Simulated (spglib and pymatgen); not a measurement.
**GdNi4B in P6/mmm**

Space group P6/mmm (No. 191); a = 5.006 Å, b = 5.006 Å, c = 6.970 Å, α = 90.00°, β = 90.00°, γ = 120.00°

| atom | site | symmetry | x | y | z |
|---|---|---|---|---|---|
| Gd | 1a | 6/mmm | 0.0000 | 0.0000 | 0.0000 |
| Gd | 1b | 6/mmm | 0.0000 | 0.0000 | 0.5000 |
| Ni | 2c | -6m2 | 0.3333 | 0.6667 | 0.0000 |
| Ni | 6i | 2mm | 0.5000 | 0.5000 | 0.2927 |
| B | 2d | -6m2 | 0.3333 | 0.6667 | 0.5000 |

Describe the stacking of atomic layers parallel to (001) and the surface mesh of an ideal cut.

Surface mesh 5.006 Å × 5.006 Å, angle 120.0°, area 21.70 Å². The stacking repeats (up to a lateral shift) every 6.970 Å. Layers (atoms within 0.1 Å grouped), per mesh:

```
layer  height (Å)   atoms  gap to next (Å)
-----  ----------  ------  ---------------
1            0.00     Ni3             1.45
2            1.45   B2 Gd             1.45
3            2.89     Ni3             2.04
4            4.93  Gd Ni2             2.04
```

The structure is the DFT-relaxed one (GGA, GGA+U or r2SCAN) of Materials Project entry mp-1102948. Worked out with spglib and pymatgen to 0.01 Å.
